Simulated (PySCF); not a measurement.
Gas-phase reaction: Ge2O2 + 2 H2 ⇌ 2 GeH2 + O2

Computed with PySCF (xtb for GFN2) and rigid-rotor harmonic-oscillator thermochemistry at 1 bar. † marks an energy on the PBE0/def2-TZVP geometry and frequencies; other levels use their own. MP2 freezes the core. 6-31G* has spherical d functions here. Open shells (unrestricted): O2 (multiplicity 3); the rest are closed-shell singlets. GFN2 has no spin-polarisation term. B3LYP is the form with VWN-RPA correlation. Ge: all electrons, no relativistic terms. Ge2O2, GeH2: computed as isolated molecules; such fragments, hydroxides, amides, oligomers or adducts are transient or little studied in the gas. MP2 isn't extrapolated to the basis-set limit.

```
level              ΔH°(298 K), kJ
-----------------  --------------
B3LYP/6-31G*                  687
GFN2-xTB                      931
MP2/def2-SVP†                 738
MP2/def2-TZVPP†               [?]
PBE0/def2-TZVP                [?]
r2SCAN/def2-TZVP†             [?]
```

**Question.** What belongs in the gaps?

**Answer.** 
- MP2/def2-TZVPP†, ΔH°(298 K), kJ: 829
- PBE0/def2-TZVP, ΔH°(298 K), kJ: 714
- r2SCAN/def2-TZVP†, ΔH°(298 K), kJ: 743
